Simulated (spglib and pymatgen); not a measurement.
Dy₃Ni₁₉B₁₀: one structure

```cif
data_B20Dy6Ni38
_chemical_formula_sum 'Dy6 Ni38 B20'
_space_group_name_H-M_alt 'C2/m'
_space_group_IT_number 12
_space_group_name_Hall '-C 2y'
_cell_length_a 13.10465
_cell_length_b 8.69702
_cell_length_c 5.75566
_cell_angle_alpha 90.000
_cell_angle_beta 91.316
_cell_angle_gamma 90.000
loop_
_space_group_symop_operation_xyz
  'x, y, z'
  '-x, -y, -z'
  '-x, y, -z'
  'x, -y, z'
  'x+1/2, y+1/2, z'
  '-x+1/2, -y+1/2, -z'
  '-x+1/2, y+1/2, -z'
  'x+1/2, -y+1/2, z'
loop_
_atom_site_label
_atom_site_type_symbol
_atom_site_symmetry_multiplicity
_atom_site_Wyckoff_symbol
_atom_site_fract_x
_atom_site_fract_y
_atom_site_fract_z
_atom_site_occupancy
Dy1 Dy 2 a 0.00000 0.00000 0.00000 1
Dy2 Dy 4 i 0.37460 0.00000 0.61440 1
Ni1 Ni 2 c 0.50000 0.50000 0.50000 1
Ni2 Ni 4 i 0.37790 0.00000 0.12700 1
Ni3 Ni 4 i 0.16290 0.00000 0.70320 1
Ni4 Ni 4 i 0.18210 0.00000 0.27120 1
Ni5 Ni 8 j 0.28120 0.23610 0.30210 1
Ni6 Ni 8 j 0.12750 0.24970 0.07370 1
Ni7 Ni 8 j 0.02980 0.25910 0.69880 1
B1 B 4 g 0.00000 0.38360 0.00000 1
B2 B 8 j 0.25400 0.39690 0.02560 1
B3 B 8 j 0.11790 0.18270 0.43080 1
```

Problem. Which lines does a powder of this crystal give with Cu Kα radiation (λ = 1.54184 Å)?

Solution. Simulated powder pattern, Cu Kα, λ = 1.54184 Å (kinematic, ideal powder, no thermal factors, no anomalous dispersion; the 30 strongest lines at most, above 1 %, up to 2θ = 90°):

| 2θ (°) | I/Imax (%) | hkl |
|---|---|---|
| 19.82 | 19 | (111) |
| 22.79 | 23 | (310) |
| 28.96 | 17 | (-2 2 1) |
| 33.36 | 24 | (-1 1 2) |
| 34.28 | 20 | (420) |
| 34.33 | 13 | (202) |
| 35.41 | 13 | (131) |
| 35.79 | 49 | (510) |
| 37.23 | 10 | (330) |
| 37.50 | 33 | (-4 2 1) |
| 38.04 | 40 | (421) |
| 38.49 | 60 | (-3 1 2) |
| 39.76 | 11 | (-2 2 2) |
| 40.28 | 94 | (222) |
| 41.53 | 100 | (040) |
| 44.73 | 13 | (601) |
| 44.81 | 12 | (-1 3 2) |
| 46.49 | 28 | (-4 2 2) |
| 46.73 | 35 | (530) |
| 47.40 | 45 | (422)+(003) |
| 48.68 | 11 | (512) |
| 48.93 | 31 | (-3 3 2) |
| 48.98 | 13 | (-6 2 1) |
| 49.64 | 12 | (621) |
| 56.17 | 11 | (800) |
| 64.82 | 11 | (043) |
| 66.07 | 12 | (-3 5 2) |
| 74.93 | 15 | (262) |
| 82.48 | 12 | (-6 2 4) |
| 85.04 | 13 | (10 2 2) |

Coordinates from mp-1197227 of the Materials Project (computed, not measured). By spglib and pymatgen, symprec 0.01 Å.
